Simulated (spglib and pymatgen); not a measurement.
A powder of Ho$_{8}$Ga$_{3}$Co is hexagonal.

Simulated powder pattern, Ag Kα, λ = 0.560885 Å (kinematic, ideal powder, no thermal factors, no anomalous dispersion; the 18 strongest lines at most, above 1 %, up to 2θ = 30°):

```
2θ (°)  I/Imax (%)
------  ----------
8.81            17
10.92           44
11.41           21
12.01          100
12.13           19
12.91           92
14.61           12
14.63          8.3
17.67           20
19.27           11
19.55          7.7
19.56           12
21.61           20
21.62           12
21.94           12
22.46           11
22.94           15
29.95          7.3
```

What lattice and cell parameters give these lines?

Centring P, a = 9.9766 Å, b = 9.9766 Å, c = 6.8415 Å, α = 90.00°, β = 90.00°, γ = 120.00°. Lines: 8.81° (2 0 -2 1), 10.92° (2 1 -3 1), 11.41° (1 1 -2 2), 12.01° (2 0 -2 2), 12.13° (3 0 -3 1), 12.91° (2 2 -4 0), 14.61° (1 0 -1 3), 14.63° (3 0 -3 2), 17.67° (4 0 -4 2), 19.27° (5 0 -5 1), 19.55° (3 1 -4 3), 19.56° (4 1 -5 2), 21.61° (3 2 -5 3), 21.62° (3 3 -6 2), 21.94° (4 2 -6 2), 22.46° (6 0 -6 0), 22.94° (2 2 -4 4), 29.95° (7 1 -8 2). The structure behind the pattern has space group P6₃mc (No. 186); the lines alone need not fix it.

Coordinates from mp-1191834 of the Materials Project (computed, not measured). Analysis: spglib and pymatgen, 0.01 Å.
